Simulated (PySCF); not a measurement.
Gas-phase reaction: 3 SiH₄ + 3 C₃H₄ (allene) = 3 H₂CSiH₂ + 2 C₃H₆ (cyclic)

Computed with PySCF and rigid-rotor harmonic-oscillator thermochemistry at 1 bar. † marks an energy on the PBE0/def2-TZVP geometry and frequencies; other levels use their own. CCSD(T) freezes the core. All species are closed-shell singlets. H₂CSiH₂: computed as isolated molecules; such fragments, hydroxides, amides, oligomers or adducts are transient or little studied in the gas. CCSD(T) isn't extrapolated to the basis-set limit.

PBE/def2-SVP gives ΔH°(298 K) = 16 kJ.

What do LDA/def2-TZVP†, CCSD(T)/def2-TZVPP†, r2SCAN/def2-TZVP† give?

LDA/def2-TZVP†: -51 kJ; CCSD(T)/def2-TZVPP†: 29 kJ; r2SCAN/def2-TZVP†: 31 kJ. For scale, ΔH°(298 K) is 16 kJ at this level, 37 kJ at ωB97M-V/def2-TZVP†, and runs from -51 to 157 kJ over the 20 levels computed († marks an energy on the PBE0/def2-TZVP geometry).
